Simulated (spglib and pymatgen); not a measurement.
```cif
data_Bi8Co4Er20
_chemical_formula_sum 'Er20 Co4 Bi8'
_space_group_name_H-M_alt 'Pnma'
_space_group_IT_number 62
_space_group_name_Hall '-P 2ac 2n'
_cell_length_a 12.27213
_cell_length_b 8.71604
_cell_length_c 7.96437
_cell_angle_alpha 90.000
_cell_angle_beta 90.000
_cell_angle_gamma 90.000
loop_
_space_group_symop_operation_xyz
  'x, y, z'
  '-x, -y, -z'
  '-x+1/2, -y, z+1/2'
  'x+1/2, y, -z+1/2'
  'x+1/2, -y+1/2, -z+1/2'
  '-x+1/2, y+1/2, z+1/2'
  '-x, y+1/2, -z'
  'x, -y+1/2, z'
loop_
_atom_site_label
_atom_site_type_symbol
_atom_site_symmetry_multiplicity
_atom_site_Wyckoff_symbol
_atom_site_fract_x
_atom_site_fract_y
_atom_site_fract_z
_atom_site_occupancy
Er1 Er 4 c 0.19841 0.25000 0.15391 1
Er2 Er 4 c 0.18652 0.75000 0.11574 1
Er3 Er 4 c 0.49761 0.25000 0.05480 1
Er4 Er 8 d 0.06335 0.03734 0.82697 1
Co1 Co 4 c 0.49231 0.25000 0.43546 1
Bi1 Bi 8 d 0.17303 0.50944 0.43153 1
```

**Question.** List the strongest reflections for Cu Kα radiation (λ = 1.54184 Å).

**Answer.** Simulated powder pattern, Cu Kα, λ = 1.54184 Å (kinematic, ideal powder, no thermal factors, no anomalous dispersion; the 30 strongest lines at most, above 1 %, up to 2θ = 90°):

```csv
2θ (°),d (Å),I/Imax (%),hkl
27.49,3.245,12,(221)
31.24,2.863,52,(401)
31.29,2.859,93,(122)
31.35,2.853,14,(302)
32.04,2.793,100,(321)
32.81,2.729,10,(031)
33.81,2.651,38,(222)
34.57,2.595,21,(103)
35.79,2.509,13,(420)
36.89,2.437,15,(203)
38.36,2.347,9.9,(213)
41.44,2.179,33,(040)
43.83,2.065,14,(521)
44.29,2.045,6.5,(600)
45.16,2.008,11,(403)
50.14,1.819,9.0,(602)
50.61,1.803,6.1,(621)
52.80,1.734,17,(441)
55.03,1.669,6.5,(143)
56.67,1.624,8.0,(243)
59.81,1.546,5.7,(504)
61.59,1.506,13,(722)
62.26,1.491,6.4,(640)
62.95,1.476,8.3,(443)
63.88,1.457,9.1,(524)+(053)
64.06,1.453,10,(225)
67.01,1.397,6.0,(642)
69.27,1.356,7.4,(162)
69.70,1.349,9.4,(361)
76.63,1.243,6.0,(226)
```

The structure is the DFT-relaxed one (GGA, GGA+U or r2SCAN) of Materials Project entry mp-1213426. Analysis: spglib and pymatgen, 0.01 Å.
